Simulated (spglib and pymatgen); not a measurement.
```cif
data_Co4Dy4Si4
_chemical_formula_sum 'Dy4 Co4 Si4'
_space_group_name_H-M_alt 'Pnma'
_space_group_IT_number 62
_space_group_name_Hall '-P 2ac 2n'
_cell_length_a 6.93343
_cell_length_b 4.21745
_cell_length_c 6.77219
_cell_angle_alpha 90.000
_cell_angle_beta 90.000
_cell_angle_gamma 90.000
loop_
_atom_site_label
_atom_site_type_symbol
_atom_site_symmetry_multiplicity
_atom_site_Wyckoff_symbol
_atom_site_fract_x
_atom_site_fract_y
_atom_site_fract_z
_atom_site_occupancy
Dy1 Dy 4 c 0.02345 0.25000 0.18857 1
Co1 Co 4 c 0.14779 0.75000 0.43181 1
Si1 Si 4 c 0.19291 0.25000 0.60789 1
```

Question: Do the factor-group analysis of the Γ-point phonons.

Answer: Point group mmm, 12 atoms in the primitive cell, 36 modes. Γ = 6Ag + 3B1g + 6B2g + 3B3g + 3Au + 6B1u + 3B2u + 6B3u. Acoustic: B1u + B2u + B3u. IR active: 5B1u + 2B2u + 5B3u. Raman active: 6Ag + 3B1g + 6B2g + 3B3g. Silent: 3Au. (Labels as in phonopy's character tables, standard setting.)

The structure is the DFT-relaxed one (GGA, GGA+U or r2SCAN) of Materials Project entry mp-19767. Analysis: spglib and pymatgen, 0.01 Å.
